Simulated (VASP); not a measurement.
# CrTe2 with PBEsol + D3(BJ) + U: from relaxation to properties, part 10 of 11

Aim: relax CrTe2, then compute properties on the relaxed cell. The start is a computed cell from the Materials Project.

VASP 6.6.1, plane waves and PAW; the level of theory is named at each step.

Still holding for the runs below: The magnetic order is the lowest of the few collinear ones that converged above; longer or canted patterns were not tried. With U or an open f shell each start may have settled in an orbital state of its own, so the order itself isn't shown. The cell is doubled for it, so bands and modes from the zone boundary of the chemical cell fold onto Γ and the labels are those of the larger cell. Spin-orbit coupling is off here; it can split and shift levels that hold much weight on Te by tenths of an eV or more. A U on the itinerant d states of such a compound is hard to justify; it moves the bands at the Fermi level and favours large moments.

So far. Step 10 (Bands along the symmetry lines (PBEsol + D3(BJ) + U)): There is no gap at this level. Step 11 (Density of states (PBEsol + D3(BJ) + U)): The finer mesh and the other smearing move the Fermi level by +0.00 eV from the 8×8×3 run, a small shift, which tests the Fermi level alone. Of the states within 0.3 eV of the Fermi level, the largest shares in the PAW spheres are Te p 41 % and Cr d 15 %. The relaxed cell has a = 3.847, c = 5.615 Å (conventional setting).

**12. Optical spectrum (PBEsol + D3(BJ) + U)**

Level of this step: PBEsol with D3(BJ), DFT+U (Cr d 4 eV), spin-polarised from an antiferromagnetic start; plane waves and PAW (Cr_pv, Te) (VASP).

LOPTICS sums transitions from filled to empty bands. NBANDS is raised for it.

File INCAR:

```
SYSTEM = CrTe2
PREC = Accurate
ENCUT = 400
EDIFF = 1E-06
NELM = 100
ISMEAR = 0
SIGMA = 0.05
LREAL = .FALSE.
ALGO = Normal
GGA = PS
IVDW = 12
NBANDS = 72
ISPIN = 2
MAGMOM = 3.555 -3.555 -0.226 0.226 -0.226 0.226
LDAU = .TRUE.
LDAUTYPE = 2
LDAUL = 2 -1
LDAUU = 4 0
LDAUJ = 0 0
LDAUPRINT = 1
LASPH = .TRUE.
LMAXMIX = 4
LORBIT = 11
LWAVE = .FALSE.
LCHARG = .FALSE.
KPAR = 8
LOPTICS = .TRUE.
NEDOS = 1500
CSHIFT = 0.1
```

File POSCAR:

```
CrTe2
1.0
    3.8474752635      0.0000000000      0.0000000000
   -1.9237376318      3.3320113187      0.0000000000
    0.0000000000      0.0000000000     11.2292392078
Cr Te
2 4
Direct
    0.0000000000      0.0000000000      0.2500000000
    0.0000000000      0.0000000000      0.7500000000
    0.3333333300      0.6666666700      0.1123080969
    0.3333333300      0.6666666700      0.6123080969
    0.6666666700      0.3333333300      0.3876919031
    0.6666666700      0.3333333300      0.8876919031
```

File KPOINTS:

```
Automatic mesh
0
Gamma
12 12 4
0 0 0
```

PAW data sets: Cr_pv and Te (PBE family, release 64).

Launch:

```bash
> mpirun -np 8 vasp_std
```

Output:

```text
[... set-up lines as in an earlier step ...]
 entering main loop
       N       E                     dE             d eps       ncg     rms          rms(c)
DAV:   1     0.369572227330E+03    0.36957E+03   -0.17442E+04 20928   0.502E+02
DAV:   2    -0.512433696944E+01   -0.37470E+03   -0.34537E+03 21584   0.170E+02
DAV:   3    -0.296389925623E+02   -0.24515E+02   -0.23830E+02 25728   0.492E+01
DAV:   4    -0.300385622624E+02   -0.39957E+00   -0.39881E+00 25064   0.616E+00
DAV:   5    -0.300472199216E+02   -0.86577E-02   -0.86569E-02 23080   0.933E-01    0.211E+01
DAV:   6    -0.356065947480E+02   -0.55594E+01   -0.18000E+01 22952   0.262E+01    0.281E+01
DAV:   7    -0.297800726184E+02    0.58265E+01   -0.10100E+01 23224   0.220E+01    0.810E+00
DAV:   8    -0.300458495414E+02   -0.26578E+00   -0.32841E-01 24072   0.220E+00    0.456E+00
DAV:   9    -0.300486064247E+02   -0.27569E-02   -0.18050E-01 26592   0.173E+00    0.218E+00
DAV:  10    -0.300871100844E+02   -0.38504E-01   -0.50322E-02 23120   0.123E+00    0.162E+00
DAV:  11    -0.301103731317E+02   -0.23263E-01   -0.18643E-02 25376   0.686E-01    0.731E-01
DAV:  12    -0.301069064471E+02    0.34667E-02   -0.70709E-03 25504   0.537E-01    0.367E-01
DAV:  13    -0.301075413456E+02   -0.63490E-03   -0.11434E-03 25080   0.180E-01    0.217E-01
DAV:  14    -0.301078851618E+02   -0.34382E-03   -0.68965E-04 24352   0.102E-01    0.617E-02
DAV:  15    -0.301079048825E+02   -0.19721E-04   -0.10603E-04 22824   0.434E-02    0.314E-02
DAV:  16    -0.301079089185E+02   -0.40360E-05   -0.12731E-05 24304   0.161E-02    0.367E-02
DAV:  17    -0.301079112417E+02   -0.23232E-05   -0.24733E-06 24432   0.926E-03    0.204E-02
DAV:  18    -0.301079131588E+02   -0.19172E-05   -0.15098E-06 21008   0.584E-03    0.293E-03
DAV:  19    -0.301079132174E+02   -0.58583E-07   -0.37446E-07 13376   0.231E-03
   1 F= -.33185625E+02 E0= -.33184147E+02  d E =-.295571E-02  mag=    -0.0000
 optical routines
 imaginary and real dielectric function
 recalculating local potential from charge density
 direction            1
 direction            2
 direction            3
```

Elapsed: 3.4 min, on 8 MPI ranks of Intel Xeon Platinum 8259CL at 2.50GHz (Skylake/Cascade Lake), shared host; peak memory 11 GiB.

From OUTCAR (step 12):

```text
   k-points           NKPTS =     69   k-points in BZ     NKDIM =     69   number of bands    NBANDS=     72

   NELECT =      48.0000    total number of electrons

atom =   1  type =  1  l = 2

 onsite density matrix

spin component  1

  0.8005 -0.0000  0.0000 -0.1293  0.0000
 -0.0000  0.6787 -0.0000 -0.0000 -0.1293
  0.0000 -0.0000  0.8759 -0.0000  0.0000
 -0.1293 -0.0000 -0.0000  0.6787  0.0000
  0.0000 -0.1293  0.0000  0.0000  0.8005

spin component  2

  0.0617  0.0000  0.0000  0.0526  0.0000
  0.0000  0.1055  0.0000 -0.0000  0.0526
  0.0000  0.0000  0.0227  0.0000  0.0000
  0.0526 -0.0000  0.0000  0.1055 -0.0000
  0.0000  0.0526  0.0000 -0.0000  0.0617

 occupancies and eigenvectors

  o =  0.0227  v =  0.0000  0.0000  0.0000  0.0000  0.0000 -0.0000  0.0000  1.0000  0.0000 -0.0000      0.0000  0.0000  0.0000  0.0000  0.0000  0.0000  0.0000  0.0000  0.0000  0.0000
  o =  0.0267  v =  0.0000  0.0000  0.0000  0.0000  0.0000 -0.7979  0.1576 -0.0000  0.5316 -0.2365      0.0000  0.0000  0.0000  0.0000  0.0000  0.0000  0.0000  0.0000  0.0000  0.0000
  o =  0.0267  v =  0.0000  0.0000  0.0000  0.0000  0.0000 -0.2365 -0.5316  0.0000  0.1576  0.7979      0.0000  0.0000  0.0000  0.0000  0.0000  0.0000  0.0000  0.0000  0.0000  0.0000
  o =  0.1406  v =  0.0000  0.0000  0.0000  0.0000  0.0000 -0.5315 -0.2369 -0.0000 -0.7978 -0.1578      0.0000  0.0000  0.0000  0.0000  0.0000  0.0000  0.0000  0.0000  0.0000  0.0000
  o =  0.1406  v =  0.0000  0.0000  0.0000  0.0000  0.0000  0.1578 -0.7978 -0.0000  0.2369 -0.5315      0.0000  0.0000  0.0000  0.0000  0.0000  0.0000  0.0000  0.0000  0.0000  0.0000
  o =  0.5967  v =  0.5135  0.2404 -0.0000  0.8095  0.1525  0.0000  0.0000  0.0000  0.0000  0.0000      0.0000  0.0000  0.0000  0.0000  0.0000  0.0000  0.0000  0.0000  0.0000  0.0000
  o =  0.5967  v =  0.1525 -0.8095  0.0000  0.2404 -0.5135  0.0000  0.0000  0.0000  0.0000  0.0000      0.0000  0.0000  0.0000  0.0000  0.0000  0.0000  0.0000  0.0000  0.0000  0.0000
  o =  0.8759  v =  0.0000 -0.0000 -1.0000 -0.0000  0.0000  0.0000  0.0000  0.0000  0.0000  0.0000      0.0000  0.0000  0.0000  0.0000  0.0000  0.0000  0.0000  0.0000  0.0000  0.0000
  o =  0.8825  v =  0.8095 -0.1525  0.0000 -0.5135  0.2404  0.0000  0.0000  0.0000  0.0000  0.0000      0.0000  0.0000  0.0000  0.0000  0.0000  0.0000  0.0000  0.0000  0.0000  0.0000
  o =  0.8825  v = -0.2404 -0.5135  0.0000  0.1525  0.8095  0.0000  0.0000  0.0000  0.0000  0.0000      0.0000  0.0000  0.0000  0.0000  0.0000  0.0000  0.0000  0.0000  0.0000  0.0000

atom =   2  type =  1  l = 2

 onsite density matrix

spin component  1

spin component  2

 occupancies and eigenvectors

  o =  0.0227  v = -0.0000  0.0000  1.0000  0.0000 -0.0000  0.0000  0.0000  0.0000  0.0000  0.0000      0.0000  0.0000  0.0000  0.0000  0.0000  0.0000  0.0000  0.0000  0.0000  0.0000
  o =  0.0267  v = -0.7980  0.1574 -0.0000  0.5316 -0.2363  0.0000  0.0000  0.0000  0.0000  0.0000      0.0000  0.0000  0.0000  0.0000  0.0000  0.0000  0.0000  0.0000  0.0000  0.0000
  o =  0.0267  v = -0.2363 -0.5316  0.0000  0.1574  0.7980  0.0000  0.0000  0.0000  0.0000  0.0000      0.0000  0.0000  0.0000  0.0000  0.0000  0.0000  0.0000  0.0000  0.0000  0.0000
  o =  0.1406  v = -0.5315 -0.2369 -0.0000 -0.7978 -0.1578  0.0000  0.0000  0.0000  0.0000  0.0000      0.0000  0.0000  0.0000  0.0000  0.0000  0.0000  0.0000  0.0000  0.0000  0.0000
  o =  0.1406  v =  0.1578 -0.7978 -0.0000  0.2369 -0.5315  0.0000  0.0000  0.0000  0.0000  0.0000      0.0000  0.0000  0.0000  0.0000  0.0000  0.0000  0.0000  0.0000  0.0000  0.0000
  o =  0.5967  v =  0.0000  0.0000  0.0000  0.0000  0.0000  0.5135  0.2404 -0.0000  0.8095  0.1525      0.0000  0.0000  0.0000  0.0000  0.0000  0.0000  0.0000  0.0000  0.0000  0.0000
  o =  0.5967  v =  0.0000  0.0000  0.0000  0.0000  0.0000  0.1525 -0.8095  0.0000  0.2404 -0.5135      0.0000  0.0000  0.0000  0.0000  0.0000  0.0000  0.0000  0.0000  0.0000  0.0000
  o =  0.8759  v =  0.0000  0.0000  0.0000  0.0000  0.0000  0.0000 -0.0000 -1.0000 -0.0000  0.0000      0.0000  0.0000  0.0000  0.0000  0.0000  0.0000  0.0000  0.0000  0.0000  0.0000
  o =  0.8825  v =  0.0000  0.0000  0.0000  0.0000  0.0000  0.8095 -0.1525  0.0000 -0.5135  0.2404      0.0000  0.0000  0.0000  0.0000  0.0000  0.0000  0.0000  0.0000  0.0000  0.0000
  o =  0.8825  v =  0.0000  0.0000  0.0000  0.0000  0.0000 -0.2404 -0.5135  0.0000  0.1525  0.8095      0.0000  0.0000  0.0000  0.0000  0.0000  0.0000  0.0000  0.0000  0.0000  0.0000

 E-fermi :   7.3855

 spin component 1
 k-point     1 :       0.0000    0.0000    0.0000
  band No.  band energies     occupation
    ...
     16       5.2176      1.00000
     17       5.2394      1.00000
     18       6.3760      1.00000
     19       6.3760      1.00000
     20       6.4361      1.00000
     21       7.5886      0.00000
     22       7.5886      0.00000
     23       8.3901      0.00000
     24       8.3901      0.00000
     25       9.5898      0.00000
    ...

 k-point     2 :       0.0833    0.0000    0.0000
  band No.  band energies     occupation
    ...
     16       5.1635      1.00000
     17       5.3694      1.00000
     18       6.0763      1.00000
     19       6.3237      1.00000
     20       6.3323      1.00000
     21       7.4118      0.22876
     22       7.4913      0.00138
     23       7.8760      0.00000
     24       8.1592      0.00000
     25       8.8723      0.00000
    ...

 Edisp (eV)   -3.07771

  Total       0.10397     0.10397    -0.17716    -0.00000     0.00000     0.00000
  in kB       1.15715     1.15715    -1.97174    -0.00000     0.00000     0.00000
  external pressure =        0.11 kB  Pullay stress =        0.00 kB

 POSITION                                       TOTAL-FORCE (eV/Angst)
 -----------------------------------------------------------------------------------
      0.00000      0.00000      2.80731        -0.000000     -0.000000     -0.000000
      0.00000      0.00000      8.42193        -0.000000     -0.000000      0.000000
     -0.00000      2.22134      1.26113         0.000000     -0.000000      0.027801
     -0.00000      2.22134      6.87575         0.000000     -0.000000      0.027801
      1.92374      1.11067      4.35349        -0.000000      0.000000     -0.027801
      1.92374      1.11067      9.96810        -0.000000      0.000000     -0.027801
 -----------------------------------------------------------------------------------
    total drift:                               -0.000000     -0.000000      0.000000

  FREE ENERGIE OF THE ION-ELECTRON SYSTEM (eV)
  ---------------------------------------------------
  free  energy   TOTEN  =       -33.1856245661 eV

  energy  without entropy=      -33.1826688524  energy(sigma->0) =      -33.18414671

 plasma frequency squared (from intraband transitions) (eV^2)
  --------------------------------------------------------------------------------------
      13.024      -0.000      -0.000
      -0.000      13.024       0.000
      -0.000       0.000       7.435

 magnetization (x)
# of ion       s       p       d       tot
------------------------------------------
    1        0.048   0.040   3.465   3.553
    2       -0.048  -0.040  -3.465  -3.553
    3       -0.000  -0.235   0.011  -0.224
    4        0.000   0.235  -0.011   0.224
    5       -0.000  -0.235   0.011  -0.224
    6        0.000   0.235  -0.011   0.224
--------------------------------------------------
tot          0.000   0.000   0.000   0.000

[... 7 parts as in an earlier step ...]

[... 9 further parts left out ...]
```

These are independent-particle spectra without excitons or local fields. Fine structure and low peaks depend on the mesh and on CSHIFT. The intraband (Drude) part is not in this spectrum.

Numbers from this step:

- SCF cycles: 19
- bands: 72
- free energy (TOTEN): -33.19 eV
- energy at zero smearing: -33.18 eV
- Fermi energy: 7.386 eV
- pressure: 0.01142 GPa

The imaginary dielectric function has structure finer than the step of the table below, so its rows give means over 0.5 eV, whole bins alone (the curve runs from 0 to 25.0 eV). Peaks (eV: height): xx 0.10: 119; zz 0.93: 41.8, 1.75: 30.2.

Imaginary dielectric function against photon energy; means over each step:

| photon energy (eV) | xx | zz |
| --- | --- | --- |
| 0.5 | 47.7 | 36.2 |
| 1.0 | 23.0 | 37.5 |
| 1.5 | 12.9 | 26.5 |
| 2.0 | 16.6 | 26.0 |
| 2.5 | 12.3 | 19.1 |
| 3.0 | 8.49 | 11.2 |
| 3.5 | 9.02 | 8.13 |
| 4.0 | 8.40 | 7.76 |
| 4.5 | 6.99 | 9.40 |
| 5.0 | 6.49 | 8.08 |
| 5.5 | 7.43 | 6.68 |
| 6.0 | 6.18 | 5.63 |
| 6.5 | 5.92 | 4.95 |
| 7.0 | 5.69 | 4.77 |
| 7.5 | 5.51 | 4.98 |
| 8.0 | 5.34 | 4.71 |
| 8.5 | 4.73 | 4.51 |
| 9.0 | 3.92 | 3.69 |
| 9.5 | 3.39 | 2.88 |
| 10.0 | 2.64 | 2.32 |
| 10.5 | 2.17 | 1.85 |
| 11.0 | 1.88 | 1.71 |
| 11.5 | 1.65 | 1.50 |
| 12.0 | 1.48 | 1.48 |
| 12.5 | 1.37 | 1.29 |
| 13.0 | 1.11 | 1.17 |
| 13.5 | 0.973 | 0.937 |
| 14.0 | 0.779 | 0.792 |
| 14.5 | 0.691 | 0.709 |
| 15.0 | 0.600 | 0.594 |
| 15.5 | 0.535 | 0.519 |
| 16.0 | 0.465 | 0.475 |
| 16.5 | 0.406 | 0.436 |
| 17.0 | 0.362 | 0.364 |
| 17.5 | 0.323 | 0.318 |
| 18.0 | 0.295 | 0.286 |
| 18.5 | 0.273 | 0.271 |
| 19.0 | 0.240 | 0.252 |
| 19.5 | 0.216 | 0.230 |
| 20.0 | 0.205 | 0.201 |
| 20.5 | 0.188 | 0.176 |
| 21.0 | 0.168 | 0.160 |
| 21.5 | 0.146 | 0.127 |
| 22.0 | 0.107 | 0.103 |
| 22.5 | 0.0765 | 0.0800 |
| 23.0 | 0.0587 | 0.0605 |
| 23.5 | 0.0438 | 0.0435 |
| 24.0 | 0.0348 | 0.0328 |
| 24.5 | 0.0251 | 0.0212 |

The real dielectric function by photon energy:

| photon energy (eV) | xx | zz |
| --- | --- | --- |
| 0 | 207 | 81.9 |
| 1 | 3.71 | 16.0 |
| 2 | 7.32 | 1.74 |
| 3 | 2.59 | -4.45 |
| 4 | 0.387 | 1.10 |
| 5 | 1.76 | -1.86 |
| 6 | 0.0505 | -1.76 |
| 7 | -0.386 | -1.06 |
| 8 | -1.02 | -1.55 |
| 9 | -1.87 | -2.49 |
| 10 | -2.08 | -2.11 |
| 11 | -1.55 | -1.47 |
| 12 | -1.19 | -1.08 |
| 13 | -1.09 | -1.05 |
| 14 | -0.867 | -0.814 |
| 15 | -0.570 | -0.592 |
| 16 | -0.380 | -0.395 |
| 17 | -0.208 | -0.261 |
| 18 | -0.0788 | -0.102 |
| 19 | 0.0358 | 0.00727 |
| 20 | 0.130 | 0.0946 |
| 21 | 0.194 | 0.165 |
| 22 | 0.238 | 0.233 |
| 23 | 0.333 | 0.311 |
| 24 | 0.408 | 0.394 |

[end of part 10 of 11]

[Lines on the potential files, build, host, timing and source positions are cut from VASP's logs without a mark.]

[Logs are printed without paths, hosts, clocks, repeated set-up lines and the standing remarks that a program may print on its own settings, such as how far it seeks lower states.]

[Hosts, paths, dates, database ids (printed as entryN), source tags and the programs' standing remarks are cut or masked in the printed files.]

[A measured line is paired with the nearest computed mode of its activity, which favours agreement.]

[In band tables of VASP the shares of atoms and orbitals are scaled to a sum of 1 inside the atoms' spheres.]
